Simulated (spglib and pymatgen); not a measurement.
Space group Fm-3m (No. 225); a = 8.840 Å, b = 8.840 Å, c = 8.840 Å, α = 90.00°, β = 90.00°, γ = 90.00°

```
atom  site  symmetry       x       y       z
----  ----  --------  ------  ------  ------
Cs      8c      -43m  0.2500  0.2500  0.2500
Cu      4a      m-3m  0.0000  0.0000  0.0000
F      24e      4m.m  0.0000  0.0000  0.2072
```

Q: What layers does a cut along (111) meet, and what is the surface unit cell?

A: Surface mesh 6.251 Å × 6.251 Å, angle 120.0°, area 33.84 Å². The stacking repeats (up to a lateral shift) every 5.104 Å. Layers (atoms within 0.1 Å grouped), per mesh:

```json
[
 {"layer": "1", "height (Å)": "0.00", "atoms": "Cs", "gap to next (Å)": "0.22"},
 {"layer": "2", "height (Å)": "0.22", "atoms": "F3", "gap to next (Å)": "1.06"},
 {"layer": "3", "height (Å)": "1.28", "atoms": "Cu", "gap to next (Å)": "1.06"},
 {"layer": "4", "height (Å)": "2.33", "atoms": "F3", "gap to next (Å)": "0.22"},
 {"layer": "5", "height (Å)": "2.55", "atoms": "Cs", "gap to next (Å)": "2.55"}
]
```

The structure is the DFT-relaxed one (GGA, GGA+U or r2SCAN) of Materials Project entry mp-28692. Analysis: spglib and pymatgen, 0.01 Å.
